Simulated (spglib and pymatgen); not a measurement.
Simulated powder pattern, Cu Kα, λ = 1.54184 Å (kinematic, ideal powder, no thermal factors, no anomalous dispersion; the 14 strongest lines at most, above 1 %, up to 2θ = 90°):

```tsv
2θ (°)	I/Imax (%)
9.68	100
16.20	56
19.37	17
19.50	12
21.29	38
25.70	22
25.90	39
26.10	35
27.90	13
32.71	20
32.79	20
34.00	25
36.41	17
47.91	14
```

Question: Which structure gives this pattern?
A. Na2AlPCO7, P2₁/m (No. 11), a = 5.1717 Å, b = 6.4036 Å, c = 8.8870 Å, α = γ = 90.00°, β = 91.78°
B. Na2BiPCO7, P2₁/m (No. 11), a = 5.2462 Å, b = 6.8949 Å, c = 9.3407 Å, α = γ = 90.00°, β = 91.22°
C. Na2InPCO7, P2₁/m (No. 11), a = 5.2740 Å, b = 6.8277 Å, c = 9.1395 Å, α = γ = 90.00°, β = 90.43°
D. Na2FePCO7, P2₁/m (No. 11), a = 5.2641 Å, b = 6.5768 Å, c = 9.0526 Å, α = γ = 90.00°, β = 91.32°

Answer: C, Na2InPCO7, P2₁/m (No. 11), a = 5.2740 Å, b = 6.8277 Å, c = 9.1395 Å, α = γ = 90.00°, β = 90.43°

Other candidates: Na2FePCO7, DFT-relaxed, Materials Project mp-1176399; Na2BiPCO7, DFT-relaxed, Materials Project mp-768140; Na2AlPCO7, DFT-relaxed, Materials Project mp-768146.

Structure: Materials Project mp-767521, relaxed with DFT. Analysis: spglib and pymatgen, 0.01 Å.
